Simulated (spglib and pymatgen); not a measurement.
Total pair distribution g(r) of the ideal crystal, all pairs weighted alike, broadened by a Gaussian of σ = 0.08 Å:

```json
[
 {"r (Å)": "1.8", "g(r)": "0.00"},
 {"r (Å)": "1.9", "g(r)": "0.08"},
 {"r (Å)": "2.0", "g(r)": "0.67"},
 {"r (Å)": "2.1", "g(r)": "1.23"},
 {"r (Å)": "2.2", "g(r)": "0.54"},
 {"r (Å)": "2.3", "g(r)": "0.40"},
 {"r (Å)": "2.4", "g(r)": "1.34"},
 {"r (Å)": "2.5", "g(r)": "2.67"},
 {"r (Å)": "2.6", "g(r)": "2.83"},
 {"r (Å)": "2.7", "g(r)": "1.16"},
 {"r (Å)": "2.8", "g(r)": "0.25"},
 {"r (Å)": "2.9", "g(r)": "0.23"},
 {"r (Å)": "3.0", "g(r)": "0.64"},
 {"r (Å)": "3.1", "g(r)": "0.63"},
 {"r (Å)": "3.2", "g(r)": "0.43"},
 {"r (Å)": "3.3", "g(r)": "0.93"},
 {"r (Å)": "3.4", "g(r)": "1.92"},
 {"r (Å)": "3.5", "g(r)": "2.37"},
 {"r (Å)": "3.6", "g(r)": "1.98"},
 {"r (Å)": "3.7", "g(r)": "1.48"},
 {"r (Å)": "3.8", "g(r)": "1.09"},
 {"r (Å)": "3.9", "g(r)": "0.88"},
 {"r (Å)": "4.0", "g(r)": "0.44"},
 {"r (Å)": "4.1", "g(r)": "0.20"},
 {"r (Å)": "4.2", "g(r)": "0.48"},
 {"r (Å)": "4.3", "g(r)": "1.17"},
 {"r (Å)": "4.4", "g(r)": "1.55"},
 {"r (Å)": "4.5", "g(r)": "1.12"},
 {"r (Å)": "4.6", "g(r)": "0.58"},
 {"r (Å)": "4.7", "g(r)": "0.41"},
 {"r (Å)": "4.8", "g(r)": "0.20"},
 {"r (Å)": "4.9", "g(r)": "0.22"},
 {"r (Å)": "5.0", "g(r)": "0.83"},
 {"r (Å)": "5.1", "g(r)": "1.71"},
 {"r (Å)": "5.2", "g(r)": "1.46"},
 {"r (Å)": "5.3", "g(r)": "0.64"},
 {"r (Å)": "5.4", "g(r)": "0.65"},
 {"r (Å)": "5.5", "g(r)": "1.17"},
 {"r (Å)": "5.6", "g(r)": "1.69"},
 {"r (Å)": "5.7", "g(r)": "1.70"},
 {"r (Å)": "5.8", "g(r)": "1.37"},
 {"r (Å)": "5.9", "g(r)": "1.16"},
 {"r (Å)": "6.0", "g(r)": "0.95"}
]
```

Problem. Pick the candidate that matches the pair distribution.
(A) Ca7Ni4Sn13, P4/m (No. 83), a = b = 11.2126 Å, c = 4.5992 Å, α = β = γ = 90.00°
(B) Zr5Sn3N, P6₃/mcm (No. 193), a = b = 8.4534 Å, c = 5.7776 Å, α = β = 90.00°, γ = 120.00°
(C) Ca5Sn3H, I4/mcm (No. 140), a = b = 8.1861 Å, c = 14.9273 Å, α = β = γ = 90.00°
(D) Ca2SnN2, Cmce (No. 64), a = 5.1296 Å, b = 11.2782 Å, c = 12.1304 Å, α = β = γ = 90.00°

Solution. D, Ca2SnN2, Cmce (No. 64), a = 5.1296 Å, b = 11.2782 Å, c = 12.1304 Å, α = β = γ = 90.00°

Other candidates: Ca7Ni4Sn13, DFT-relaxed, Materials Project mp-31158; Ca5Sn3H, DFT-relaxed, Materials Project mp-1106280; Zr5Sn3N, DFT-relaxed, Materials Project mp-1189871.

Structure: Materials Project mp-1029915, relaxed with DFT. Worked out with spglib and pymatgen to 0.01 Å.
